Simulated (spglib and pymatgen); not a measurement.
## LuHO2 in Pmn2₁

```cif
data_H2Lu2O4
_chemical_formula_sum 'Lu2 H2 O4'
_space_group_name_H-M_alt 'Pmn21'
_space_group_IT_number 31
_space_group_name_Hall 'P 2ac -2'
_cell_length_a 3.35851
_cell_length_b 4.72909
_cell_length_c 5.30650
_cell_angle_alpha 90.000
_cell_angle_beta 90.000
_cell_angle_gamma 90.000
loop_
_space_group_symop_operation_xyz
  'x, y, z'
  '-x+1/2, -y, z+1/2'
  '-x, y, z'
  'x+1/2, -y, z+1/2'
loop_
_atom_site_label
_atom_site_type_symbol
_atom_site_symmetry_multiplicity
_atom_site_Wyckoff_symbol
_atom_site_fract_x
_atom_site_fract_y
_atom_site_fract_z
_atom_site_occupancy
Lu1 Lu 2 a 0.50000 0.27855 0.48413 1
H1 H 2 a 0.00000 0.81232 0.46171 1
O1 O 2 a 0.00000 0.98483 0.35082 1
O2 O 2 a 0.50000 0.48449 0.12612 1
```

### Question
How many optical modes are there at Γ, of which symmetry, and which show in IR and Raman spectra?

### Answer
Point group mm2, 8 atoms in the primitive cell, 24 modes. Γ = 8A1 + 4A2 + 4B1 + 8B2. Acoustic: A1 + B1 + B2. IR active: 7A1 + 3B1 + 7B2. Raman active: 7A1 + 4A2 + 3B1 + 7B2. Silent: none. (Labels as in phonopy's character tables, standard setting.)

Structure: Materials Project mp-753947, relaxed with DFT. By spglib and pymatgen, symprec 0.01 Å.
